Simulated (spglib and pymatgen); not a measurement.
# SnPbF4 structure problem

```cif
data_F8Pb2Sn2
_chemical_formula_sum 'Sn2 Pb2 F8'
_space_group_name_H-M_alt 'P4/nmm :1'
_space_group_IT_number 129
_space_group_name_Hall 'P 4ab 2ab -1ab'
_cell_length_a 4.36847
_cell_length_b 4.36847
_cell_length_c 11.08537
_cell_angle_alpha 90.000
_cell_angle_beta 90.000
_cell_angle_gamma 90.000
loop_
_space_group_symop_operation_xyz
  'x, y, z'
  '-y+1/2, x+1/2, z'
  '-x, -y, z'
  'y+1/2, -x+1/2, z'
  'x+1/2, -y+1/2, -z'
  '-y, -x, -z'
  '-x+1/2, y+1/2, -z'
  'y, x, -z'
  '-x+1/2, -y+1/2, -z'
  'y, -x, -z'
  'x+1/2, y+1/2, -z'
  '-y, x, -z'
  '-x, y, z'
  'y+1/2, x+1/2, z'
  'x, -y, z'
  '-y+1/2, -x+1/2, z'
loop_
_atom_site_label
_atom_site_type_symbol
_atom_site_symmetry_multiplicity
_atom_site_Wyckoff_symbol
_atom_site_fract_x
_atom_site_fract_y
_atom_site_fract_z
_atom_site_occupancy
Sn1 Sn 2 c 0.00000 0.50000 0.14284 1
Pb1 Pb 2 c 0.50000 0.00000 0.38108 1
F1 F 2 c 0.00000 0.50000 0.33424 1
F2 F 2 b 0.50000 0.50000 0.50000 1
F3 F 4 f 0.00000 0.00000 0.20140 1
```

### Question
Treat the ions as point charges Sn +2, Pb +2, F -1: what are the Madelung potentials and the lattice sum per formula unit?

### Answer
Ewald energy -53.74 eV per SnPbF4 (-5185 kJ/mol). Potentials: Sn (2c) -16.04 V, Pb (2c) -21.59 V, F (2c) 5.25 V, F (2b) 4.82 V, F (4f) 11.08 V (zero of potential: the cell average). This is the point-charge term alone, without repulsion, polarisation or covalency.

Structure: Materials Project mp-20815, relaxed with DFT. Analysis: spglib and pymatgen, 0.01 Å.
